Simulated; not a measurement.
Worked example: self-consistent single point of Mn2Sn (P4/nmm, 6 atoms in the cell) in the unnamed code.

Method of the run: PBE (plane waves, PAW; the unnamed code).

```
Mn2Sn
1.0
    4.04936     0.00000     0.00000
    0.00000     4.04936     0.00000
    0.00000     0.00000     6.17871
Mn Sn
4 2
Direct
  0.00000   0.00000   0.00000
  0.50000   0.50000   0.00000
  0.50000   0.00000   0.27000
  0.00000   0.50000   0.73000
  0.50000   0.00000   0.70000
  0.00000   0.50000   0.30000
```
Moments meant for the start (each program seeds them in its own way; μB, in the order of the atoms Mn Mn Mn Mn Sn Sn): 4.0 4.0 4.0 4.0 0.0 0.0.

Reference input (self-consistent single point, DFT, PBE, plane waves, default PAW files): basis.ecutwfc = 420 eV; kpoints.mp_grid.grid = 7 7 5; hamiltonian.xc = pbe; hamiltonian.pseudopotentials = {kind: paw} (the program's default PAW files); magnetization.spin_polarized = true; scf.occupations.method = cold; scf.occupations.width = 0.1 eV. This run's input differs from it in these lines:

```diff
@@ -27,3 +27,3 @@
     method: cold
-    width: 0.1
+    width: 0.5
 output:
```

The program printed (abridged):

```
SCF iter   1: F=—  HF=-27642.252748 eV  |F-HF|=—  |Δ(HF+E_count)|=         —  Δρ=1.04e-1 (↑1.04e-1 ↓7.99e-2)  dr2=3.51e0  dr2_m=7.53e0  M=10.252 μB ∫|m|=10.816 μB  β_m=0.30  ethr=3.10e-3  ⟨swp⟩=6.7  Hψ=14699  notcnv=0
Mixer restart at iter 1: flushing history
all-band conjugate gradients solve this SCF's bands
preconditioner: auto → Kerker (q_TF=auto, 2.665 Å⁻¹)
spin=Collinear: Kerker preconditioning applied to the charge; magnetization (m = ρ↑ − ρ↓) channel mixes plain (no charge-response kernel on spin).
   [... lines left out ...]
SCF iter  23: F=-27642.102245 eV  HF=-27642.102245 eV  |F-HF|=6.10e-8  |Δ(HF+E_count)|=   3.33e-7  S|Δr|=    0.00e0  Δρ=5.09e-6 (↑4.36e-6 ↓5.09e-6)  dr2=7.63e-8  dr2_m=3.93e-9  M=11.628 μB ∫|m|=12.517 μB  β_m=0.84  ethr=1.14e-10  ⟨swp⟩=10.6  Hψ=19150  notcnv=0…
SCF iter  24: F=-27642.102245 eV  HF=-27642.102245 eV  |F-HF|=1.98e-9  |Δ(HF+E_count)|=   4.50e-9  S|Δr|=    0.00e0  Δρ=1.01e-6 (↑6.78e-7 ↓1.01e-6)  dr2=4.24e-9  dr2_m=1.93e-10  M=11.628 μB ∫|m|=12.517 μB  ethr=8.68e-11  ⟨swp⟩=2.0  Hψ=9430  notcnv=0
SCF 1 converged in 24 iterations: F = -27642.102245 eV  dr2 = 4.24e-9
WARN: an SCF from antiferromagnetic starting moments (-4.00, -4.00, 4.00, 4.00, 0.00, 0.00 Bohr magnetons, atom by atom) was not made, by what the run has read …
   [... lines left out ...]
Absolute magnetization: 12.5265 μB (∫|ρ↑−ρ↓|, with the PAW one-centre terms)
Free energy (F): -27642.102245 eV
Fermi energy:    14.223047 eV
   [... lines left out ...]
  atom   6  Sn     0.00000000     0.00000000    -0.34659440
--- Stress (GPa, compression-positive) ---
       -2.495025       0.000000       0.000000
        0.000000      -2.495025       0.000000
        0.000000       0.000000       8.189152
  P = ⅓ Tr σ = 1.0664 GPa (10.664 kbar)
  The stress holds the Pulay correction. Without it, at fixed plane waves, as pw.x and ABINIT print it: P = 1.0001 GPa
```

The run converged in 24 iterations. Against the reference run the free energy rises by 18.0 meV/atom, the pressure goes from 0.83 to 1.07 GPa, the largest force goes from 0.315 to 0.348 eV/Å and the size of the net moment goes from 1.91 to 1.94 μB/atom.

The starting cell was generated: these elements placed on a structure prototype, without a prior relaxation; it need not be a known phase or ordering of this composition. Its lattice was rescaled by a random factor within 2.5 % of one. The magnetic order is the one reached from the typed start; others were not searched systematically. The program warned that, by what it read of turns of the moments, another magnetic order lies lower. The unnamed code's pressure includes its estimate of the finite-basis (Pulay) stress.

Cost on one core of a shared machine: roughly 70 s.

Keys are those of the unnamed code.
